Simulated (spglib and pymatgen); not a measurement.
CaCuAsO₅ in P2₁2₁2₁

Space group P2₁2₁2₁ (No. 19); a = 5.693 Å, b = 7.549 Å, c = 9.687 Å, α = 90.00°, β = 90.00°, γ = 90.00°

```json
[
 {"atom": "Ca", "site": "4a", "symmetry": "1", "x": "0.5184", "y": "0.1674", "z": "0.1735"},
 {"atom": "Cu", "site": "4a", "symmetry": "1", "x": "0.2507", "y": "0.2485", "z": "0.5015"},
 {"atom": "As", "site": "4a", "symmetry": "1", "x": "0.0200", "y": "0.9075", "z": "0.3306"},
 {"atom": "O", "site": "4a", "symmetry": "1", "x": "0.0007", "y": "0.5898", "z": "0.0460"},
 {"atom": "O", "site": "4a", "symmetry": "1", "x": "0.9086", "y": "0.2388", "z": "0.0612"},
 {"atom": "O", "site": "4a", "symmetry": "1", "x": "0.2458", "y": "0.3963", "z": "0.2485"},
 {"atom": "O", "site": "4a", "symmetry": "1", "x": "0.2492", "y": "0.0682", "z": "0.7207"},
 {"atom": "O", "site": "4a", "symmetry": "1", "x": "0.0009", "y": "0.3667", "z": "0.5772"}
]
```

Generate every atomic position in the conventional cell.

32 atoms, in fractional coordinates:

```csv
atom,x,y,z
Ca,0.0184,0.3326,0.8265
Ca,0.4816,0.6674,0.3265
Ca,0.5184,0.1674,0.1735
Ca,0.9816,0.8326,0.6735
Cu,0.2493,0.7515,0.0015
Cu,0.2507,0.2485,0.5015
Cu,0.7493,0.7485,0.9985
Cu,0.7507,0.2515,0.4985
As,0.0200,0.9075,0.3306
As,0.4800,0.0925,0.8306
As,0.5200,0.5925,0.6694
As,0.9800,0.4075,0.1694
O,0.0007,0.5898,0.0460
O,0.4993,0.4102,0.5460
O,0.5007,0.9102,0.9540
O,0.9993,0.0898,0.4540
O,0.0914,0.7388,0.4388
O,0.4086,0.2612,0.9388
O,0.5914,0.7612,0.5612
O,0.9086,0.2388,0.0612
O,0.2458,0.3963,0.2485
O,0.2542,0.6037,0.7485
O,0.7458,0.1037,0.7515
O,0.7542,0.8963,0.2515
O,0.2492,0.0682,0.7207
O,0.2508,0.9318,0.2207
O,0.7492,0.4318,0.2793
O,0.7508,0.5682,0.7793
O,0.0009,0.3667,0.5772
O,0.4991,0.6333,0.0772
O,0.5009,0.1333,0.4228
O,0.9991,0.8667,0.9228
```

Structure: Materials Project mp-1197546, relaxed with DFT. (spglib and pymatgen; tolerance 0.01 Å.)
